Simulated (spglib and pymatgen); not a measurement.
Film: Dy2B4C, Immm (No. 71), a = 3.2719 Å, b = 6.5771 Å, c = 7.5388 Å, α = β = γ = 90.00°.

Substrate: ZnO, P6₃mc (No. 186), a = b = 3.2373 Å, c = 5.2221 Å, α = β = 90.00°, γ = 120.00°; face (110).

**Question.** How well do low-index faces of Dy2B4C match ZnO (110)? Give a small common cell within about 3 % in length and 1 % in angle.

**Answer.** One answer among several that fit: lattice matching after Zur and McGill, cells up to 250 Å², about 3 % in length and 1 % in angle, strain as put on the film; geometry alone, chemistry at the interface ignored.

| film face | film meshes | substrate meshes | area (Å²) | side 1 (Å) | side 2 (Å) | angle (°) | strain 1 (%) | strain 2 (%) |
|---|---|---|---|---|---|---|---|---|
| (100) | none | – | – | – | – | – | – | – |
| (010) | 7 | 6 | 175.7 | 12.37 | 15.32 | 67.9 | -0.0 | +1.5 |
| (001) | none | – | – | – | – | – | – | – |
| (110) | none | – | – | – | – | – | – | – |

ZnO: Structure: Materials Project mp-2133, relaxed with DFT.

The structure is the DFT-relaxed one (GGA, GGA+U or r2SCAN) of Materials Project entry mp-568541. (spglib and pymatgen; tolerance 0.01 Å.)
